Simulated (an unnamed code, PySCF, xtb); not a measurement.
Homolysis of single bonds, series Si Br-NH2. All species are isolated molecules in the gas phase. One relaxed conformer stands for each flexible species; it need not be the lowest. Strings in code marks are SMILES.

Quantity: homolytic bond dissociation enthalpy at 298 K (no spin–orbit term), in kcal/mol. Enthalpy corrections at 298 K come from GFN2-xTB frequencies (xtb).

Level 1: PBE-D3(BJ)/def2-TZVP // B3LYP-D3(BJ)/def2-TZVP (PySCF)
Level 2: B3LYP/6-311+G** (LANL2DZ on Br) // B3LYP-D3(BJ)/def2-TZVP (PySCF)
Level 3: PBE/6-31G* // B3LYP-D3(BJ)/def2-TZVP (PySCF)
Level 4: HF/cc-pVTZ // B3LYP-D3(BJ)/def2-TZVP (unnamed code)

```tsv
species	level 1	level 2	level 3	level 4
N–Si bond of `N[Si](Br)(Br)Br`, giving `Br[Si](Br)Br` and `[NH2]`	99.8	95.2	97.0	76.0
Br–Si bond of `Br[Si](Br)(Br)Br`, giving `Br[Si](Br)Br` and `[Br]`	88.5	69.3	…	…
Si–Br bond of `N[Si](Br)(Br)Br`, giving `N[Si](Br)Br` and `[Br]`	91.3	73.6	87.6	…
N–Si bond of `N[Si](N)(Br)Br`, giving `N[Si](Br)Br` and `[NH2]`	…	98.4	101.0	80.1
```

**Question.** Some entries are withheld; supply them.

**Answer.** 
- Br–Si bond of `Br[Si](Br)(Br)Br`, giving `Br[Si](Br)Br` and `[Br]`, level 3: 84.3
- Br–Si bond of `Br[Si](Br)(Br)Br`, giving `Br[Si](Br)Br` and `[Br]`, level 4: 62.5
- Si–Br bond of `N[Si](Br)(Br)Br`, giving `N[Si](Br)Br` and `[Br]`, level 4: 66.5
- N–Si bond of `N[Si](N)(Br)Br`, giving `N[Si](Br)Br` and `[NH2]`, level 1: 103.7
